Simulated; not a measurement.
Input:

Input for the program:
```yaml
crystal:
  periodic: [false, false, false]
  atoms:
    - {symbol: C, position_ang: [-1.53816993, 0.99041365, 0.63394442]}
    - {symbol: C, position_ang: [-0.39810601, -0.00980348, 0.41758181]}
    - {symbol: C, position_ang: [-0.94712689, -1.27490106, -0.23839545]}
    - {symbol: C, position_ang: [0.72950975, 0.60611439, -0.40831775]}
    - {symbol: C, position_ang: [2.11380927, -0.16264243, -0.34174644]}
    - {symbol: O, position_ang: [3.08579744, 0.40771727, -0.98122250]}
    - {symbol: H, position_ang: [-1.94695069, 1.30610377, -0.32543564]}
    - {symbol: H, position_ang: [-1.17778564, 1.87429141, 1.15718463]}
    - {symbol: H, position_ang: [-2.34509117, 0.54711293, 1.22151635]}
    - {symbol: H, position_ang: [0.01095976, -0.28131500, 1.40043307]}
    - {symbol: H, position_ang: [-1.69399503, -1.75676700, 0.39637200]}
    - {symbol: H, position_ang: [-1.41004848, -1.03279925, -1.19449152]}
    - {symbol: H, position_ang: [-0.13600862, -1.97503540, -0.41994469]}
    - {symbol: H, position_ang: [0.43266878, 0.67842953, -1.45819092]}
    - {symbol: H, position_ang: [0.92944928, 1.62117043, -0.05339242]}
    - {symbol: H, position_ang: [2.29830746, -0.30288848, 0.79437385]}
    - {symbol: H, position_ang: [1.87842172, -1.23745532, -0.69615348]}
basis:
  gaussian:
    orbitals: def2-TZVP
hamiltonian:
  xc: b3lyp
  dispersion: d3bj
total_charge: -1
relax: {f_tol: 0.002, max_steps: 150}
```

### Question
What final total energy does it print?

### Answer
-272.49787 Eh (B3LYP-D3(BJ)/def2-TZVP). The basis has 252 functions.

It need not be the lowest isomer of its formula. Whether it binds its extra electron was not tested at this geometry.
